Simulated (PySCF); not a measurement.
Gas-phase reaction: GeCl2 + GeH4 → GeHCl + GeH3Cl

Method: PySCF energies plus ideal-gas RRHO corrections (1 bar). † marks an energy on the PBE0/def2-TZVP geometry and frequencies. CCSD(T) freezes the core. All species are closed-shell singlets. Ge: all electrons, no relativistic terms. GeHCl: computed as isolated molecules; such fragments, hydroxides, amides, oligomers or adducts are transient or little studied in the gas. CCSD(T) isn't extrapolated to the basis-set limit.

LDA/def2-TZVP† gives ΔH°(298 K) = 84 kJ.

### Question
What do ωB97X-V/def2-TZVP†, CCSD(T)/def2-TZVPP†, PBE0/def2-QZVP† give?

### Answer
ωB97X-V/def2-TZVP†: 67 kJ; CCSD(T)/def2-TZVPP†: 66 kJ; PBE0/def2-QZVP†: 71 kJ. For scale, ΔH°(298 K) is 84 kJ at this level, 69 kJ at ωB97M-V/def2-TZVP†, and runs from 50 to 84 kJ over the 20 levels computed.
